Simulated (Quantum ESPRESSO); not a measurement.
Output of a Quantum ESPRESSO run (abridged):

```
     G-vector sticks info
     --------------------
     sticks:   dense  smooth     PW     G-vecs:    dense   smooth      PW
     Sum        1573     793    241                41391    14649    2445

     bravais-lattice index     =            2
     lattice parameter (alat)  =      10.7083  a.u.
     unit-cell volume          =     306.9769 (a.u.)^3
     number of atoms/cell      =            1
     number of atomic types    =            1
     number of electrons       =        10.00
     number of Kohn-Sham states=            9
     kinetic-energy cutoff     =      50.0000  Ry
     charge density cutoff     =     400.0000  Ry
     scf convergence threshold =      1.0E-09
     mixing beta               =       0.3000
     number of iterations used =            8  plain     mixing
     Exchange-correlation= SLA  PW   PBE  PBE
                           (   1   4   3   4   0   0   0)

     crystal axes: (cart. coord. in units of alat)
               a(1) = (  -0.500000   0.000000   0.500000 )
               a(2) = (   0.000000   0.500000   0.500000 )
               a(3) = (  -0.500000   0.500000   0.000000 )

     reciprocal axes: (cart. coord. in units 2 pi/alat)
               b(1) = ( -1.000000 -1.000000  1.000000 )
               b(2) = (  1.000000  1.000000  1.000000 )
               b(3) = ( -1.000000  1.000000 -1.000000 )

     ./Ca_pbe_v1.uspp.F.UPF
     Pseudo is Ultrasoft + core correction, Zval = 10.0
     Using radial grid of  845 points,  6 beta functions with:
     Q(r) pseudized with  8 coefficients,  rinner =    1.500   1.500   1.500
                                                       1.500   1.500

     atomic species   valence    mass     pseudopotential
     Ca               10.00    40.07800     Ca( 1.00)

     48 Sym. Ops., with inversion, found

     point group O_h (m-3m)
     there are 10 classes
   Cartesian axes

     site n.     atom                  positions (alat units)
         1        Ca     tau(   1) = (   0.0000000   0.0000000   0.0000000  )

   Crystallographic axes

     site n.     atom                  positions (cryst. coord.)
         1        Ca     tau(   1) = (  0.0000000  0.0000000  0.0000000  )

     number of k points=    47  Gaussian smearing, width (Ry)=  0.0200
                       cart. coord. in units 2pi/alat
        k(    1) = (   0.0000000   0.0000000   0.0000000), wk =   0.0020000
        k(    2) = (  -0.1000000   0.1000000  -0.1000000), wk =   0.0160000
        k(    3) = (  -0.2000000   0.2000000  -0.2000000), wk =   0.0160000
   [... 44 lines left out ...]

     Dense  grid:    41391 G-vectors     FFT dimensions: (  50,  50,  50)

     Smooth grid:    14649 G-vectors     FFT dimensions: (  36,  36,  36)

     Initial potential from superposition of free atoms

     starting charge       9.9945, renormalised to      10.0000

     Self-consistent Calculation

     iteration #  1     ecut=    50.00 Ry     beta= 0.30
     Davidson diagonalization with overlap

---- Real-time Memory Report at c_bands before calling an iterative solver
           176 MiB given to the printing process from OS
            38 MiB allocation reported by mallinfo(arena+hblkhd)
------------------
     ethr =  1.00E-02,  avg # of iterations =  2.6

     Threshold (ethr) on eigenvalues was too large:
     Diagonalizing with lowered threshold

     Davidson diagonalization with overlap

---- Real-time Memory Report at c_bands before calling an iterative solver
           189 MiB given to the printing process from OS
            48 MiB allocation reported by mallinfo(arena+hblkhd)
------------------
     ethr =  2.18E-05,  avg # of iterations =  5.1

     total energy              =     -74.92544742 Ry
     estimated scf accuracy    <       0.00139156 Ry

     iteration #  2     ecut=    50.00 Ry     beta= 0.30
     Davidson diagonalization with overlap

---- Real-time Memory Report at c_bands before calling an iterative solver
           198 MiB given to the printing process from OS
            56 MiB allocation reported by mallinfo(arena+hblkhd)
------------------
     ethr =  1.39E-05,  avg # of iterations =  1.3

     total energy              =     -74.92586247 Ry
     estimated scf accuracy    <       0.00062283 Ry

     iteration #  3     ecut=    50.00 Ry     beta= 0.30
     Davidson diagonalization with overlap

---- Real-time Memory Report at c_bands before calling an iterative solver
           198 MiB given to the printing process from OS
            56 MiB allocation reported by mallinfo(arena+hblkhd)
------------------
     ethr =  6.23E-06,  avg # of iterations =  2.2

     total energy              =     -74.92592768 Ry
     estimated scf accuracy    <       0.00005008 Ry

   [... 4 blocks of this kind left out ...]

     iteration #  8     ecut=    50.00 Ry     beta= 0.30
     Davidson diagonalization with overlap

---- Real-time Memory Report at c_bands before calling an iterative solver
           200 MiB given to the printing process from OS
            59 MiB allocation reported by mallinfo(arena+hblkhd)
------------------
     ethr =  1.89E-10,  avg # of iterations =  1.4

     total energy              =     -74.92593309 Ry
     estimated scf accuracy    <          8.5E-09 Ry

     iteration #  9     ecut=    50.00 Ry     beta= 0.30
     Davidson diagonalization with overlap

---- Real-time Memory Report at c_bands before calling an iterative solver
           201 MiB given to the printing process from OS
            59 MiB allocation reported by mallinfo(arena+hblkhd)
------------------
     ethr =  8.50E-11,  avg # of iterations =  1.7

     End of self-consistent calculation

          k = 0.0000 0.0000 0.0000 (  1837 PWs)   bands (ev):

   -37.7062 -18.6275 -18.6275 -18.6275   0.6105   6.7347   6.7347   6.7347
     7.7114

     occupation numbers
     1.0000   1.0000   1.0000   1.0000   1.0000   0.0000   0.0000   0.0000
     0.0000

          k =-0.1000 0.1000-0.1000 (  1841 PWs)   bands (ev):

   -37.7053 -18.6375 -18.6289 -18.6289   0.7706   6.5681   6.7917   6.7917
     7.6645

     occupation numbers
     1.0000   1.0000   1.0000   1.0000   1.0000   0.0000   0.0000   0.0000
     0.0000

   [... 45 blocks of this kind left out ...]

     the Fermi energy is     4.5022 ev

!    total energy              =     -74.92593309 Ry
     estimated scf accuracy    <          1.0E-10 Ry
     smearing contrib. (-TS)   =      -0.00332258 Ry
     internal energy E=F+TS    =     -74.92261051 Ry

     The total energy is F=E-TS. E is the sum of the following terms:
     one-electron contribution =     -40.89052125 Ry
     hartree contribution      =      20.54046441 Ry
     xc contribution           =     -11.75672132 Ry
     ewald contribution        =     -42.81583235 Ry

     convergence has been achieved in   9 iterations

     Forces acting on atoms (cartesian axes, Ry/au):

     atom    1 type  1   force =     0.00000000    0.00000000    0.00000000

     Total force =     0.000000     Total SCF correction =     0.000000

          total   stress  (Ry/bohr**3)                   (kbar)     P=      -11.61
  -0.00007891  -0.00000000  -0.00000000          -11.61       -0.00       -0.00
  -0.00000000  -0.00007891   0.00000000           -0.00      -11.61        0.00
  -0.00000000   0.00000000  -0.00007891           -0.00        0.00      -11.61

   JOB DONE.
```

### Question
What input produced this log?

### Answer
Other spellings and defaults could give the same log, and not every line can be read from it. The input that was run (DFT, PBE, plane waves, SSSP 1.1.2 precision (PBE) pseudopotentials):

```fortran
&control
   calculation = 'scf'
   prefix = 'pwscf'
   outdir = './work'
   pseudo_dir = './'
   verbosity = 'high'
   tprnfor = .true.
   tstress = .true.
/
&system
   ibrav = 2
   celldm(1) = 10.708333396
   nat = 1
   ntyp = 1
   ecutwfc = 50
   ecutrho = 400
   occupations = 'smearing'
   smearing = 'gaussian'
   degauss = 0.019992
/
&electrons
   conv_thr = 1.0d-9
   mixing_beta = 0.3
/
ATOMIC_SPECIES
Ca    40.0780  Ca_pbe_v1.uspp.F.UPF
ATOMIC_POSITIONS crystal
Ca    0.000000000    0.000000000    0.000000000
K_POINTS automatic
10 10 10  0 0 0
```

The starting cell comes from a database of computed structures (which also holds hypothetical and non-ambient phases and stackings), without a prior relaxation at this level. Its lattice was rescaled by a random factor within 2.5 % of one.
